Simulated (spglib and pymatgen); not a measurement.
```cif
data_Cu8Si4Te12
_chemical_formula_sum 'Si4 Cu8 Te12'
_space_group_name_H-M_alt 'Cc'
_space_group_IT_number 9
_space_group_name_Hall 'C -2yc'
_cell_length_a 7.22745
_cell_length_b 12.58052
_cell_length_c 7.24582
_cell_angle_alpha 90.000
_cell_angle_beta 109.022
_cell_angle_gamma 90.000
loop_
_atom_site_label
_atom_site_type_symbol
_atom_site_symmetry_multiplicity
_atom_site_Wyckoff_symbol
_atom_site_fract_x
_atom_site_fract_y
_atom_site_fract_z
_atom_site_occupancy
Si1 Si 4 a 0.09873 0.41634 0.01405 1
Cu1 Cu 4 a 0.07762 0.08609 0.99558 1
Cu2 Cu 4 a 0.08938 0.25063 0.49761 1
Te1 Te 4 a 0.45786 0.08532 0.12872 1
Te2 Te 4 a 0.46704 0.41652 0.12154 1
Te3 Te 4 a 0.46239 0.24651 0.62606 1
```

Question: List the strongest reflections for Fe Kα radiation (λ = 1.93735 Å).

Answer: Simulated powder pattern, Fe Kα, λ = 1.93735 Å (kinematic, ideal powder, no thermal factors, no anomalous dispersion; the 30 strongest lines at most, above 1 %, up to 2θ = 90°):

```json
[
 {"2θ (°)": "18.57", "d (Å)": "6.004", "I/Imax (%)": "1.9", "hkl": "(110)"},
 {"2θ (°)": "32.86", "d (Å)": "3.425", "I/Imax (%)": "33", "hkl": "(002)"},
 {"2θ (°)": "32.94", "d (Å)": "3.417", "I/Imax (%)": "100", "hkl": "(-1 3 1)+(200)"},
 {"2θ (°)": "38.10", "d (Å)": "2.968", "I/Imax (%)": "11", "hkl": "(131)"},
 {"2θ (°)": "38.39", "d (Å)": "2.946", "I/Imax (%)": "5.4", "hkl": "(-2 0 2)"},
 {"2θ (°)": "54.92", "d (Å)": "2.101", "I/Imax (%)": "14", "hkl": "(202)"},
 {"2θ (°)": "55.03", "d (Å)": "2.097", "I/Imax (%)": "14", "hkl": "(060)"},
 {"2θ (°)": "55.14", "d (Å)": "2.093", "I/Imax (%)": "28", "hkl": "(-1 3 3)"},
 {"2θ (°)": "55.25", "d (Å)": "2.089", "I/Imax (%)": "27", "hkl": "(-3 3 1)"},
 {"2θ (°)": "65.50", "d (Å)": "1.791", "I/Imax (%)": "9.8", "hkl": "(133)"},
 {"2θ (°)": "65.60", "d (Å)": "1.788", "I/Imax (%)": "19", "hkl": "(062)+(331)"},
 {"2θ (°)": "65.65", "d (Å)": "1.787", "I/Imax (%)": "9.6", "hkl": "(260)"},
 {"2θ (°)": "65.89", "d (Å)": "1.781", "I/Imax (%)": "4.7", "hkl": "(-2 0 4)"},
 {"2θ (°)": "66.00", "d (Å)": "1.779", "I/Imax (%)": "9.4", "hkl": "(-3 3 3)"},
 {"2θ (°)": "66.05", "d (Å)": "1.777", "I/Imax (%)": "4.6", "hkl": "(-4 0 2)"},
 {"2θ (°)": "68.89", "d (Å)": "1.713", "I/Imax (%)": "1.1", "hkl": "(004)"},
 {"2θ (°)": "69.09", "d (Å)": "1.708", "I/Imax (%)": "3.2", "hkl": "(-2 6 2)+(400)"},
 {"2θ (°)": "81.50", "d (Å)": "1.484", "I/Imax (%)": "9.3", "hkl": "(262)"},
 {"2θ (°)": "82.23", "d (Å)": "1.473", "I/Imax (%)": "4.5", "hkl": "(-4 0 4)"}
]
```

The structure is the DFT-relaxed one (GGA, GGA+U or r2SCAN) of Materials Project entry mp-675120. (spglib and pymatgen; tolerance 0.01 Å.)
